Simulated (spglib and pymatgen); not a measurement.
The cell below is in an arbitrary setting: basis, origin, orientation and order of atoms are not standard.

```xyz
16
Lattice="-2.6758 2.6758 5.2321 -2.6758 -2.6758 15.6962 0.0000 5.3517 0.0000" Properties=species:S:1:pos:R:3 pbc="T T T"
B     -1.3895     0.9349     6.7784
B     -4.0653     2.3129    17.2425
B     -2.6873     4.9887     6.7784
B     -2.6873     0.9349    12.0104
Co    -2.0384     2.9618     6.7784
Co    -4.7142     5.6377    17.2425
Fe    -2.9420     6.5412     8.2468
Fe    -1.1348     4.7341     5.3099
Fe    -2.9420     4.7341    10.5420
Fe    -2.9420    -0.6176    13.4789
Fe    -1.1348     1.1896     3.0147
Fe    -2.9420     1.1896    15.7741
Fe    -3.8107     3.8654    15.7741
Fe    -3.8107     2.0583    13.4789
P     -2.0384     2.9618     9.3944
P     -2.0384     2.9618     4.1623
```

Question: What is the symmetry of this crystal? Give space group, standard cell and sites.

Answer: Tetragonal, point group 4/mmm, Pearson symbol tI32; the primitive cell holds 16 atoms. Sites, in one of the equivalent choices of origin:

Space group I4/mcm (No. 140); a = 5.352 Å, b = 5.352 Å, c = 10.464 Å, α = 90.00°, β = 90.00°, γ = 90.00°

```
atom  site  symmetry       x       y       z
----  ----  --------  ------  ------  ------
Fe     16l       ..m  0.3312  0.1688  0.1403
Co      4c     4/m..  0.0000  0.0000  0.0000
B       8h      m.2m  0.1213  0.3787  0.0000
P       4a       422  0.0000  0.0000  0.2500
```

Coordinates from mp-1105426 of the Materials Project (computed, not measured). By spglib and pymatgen, symprec 0.01 Å.
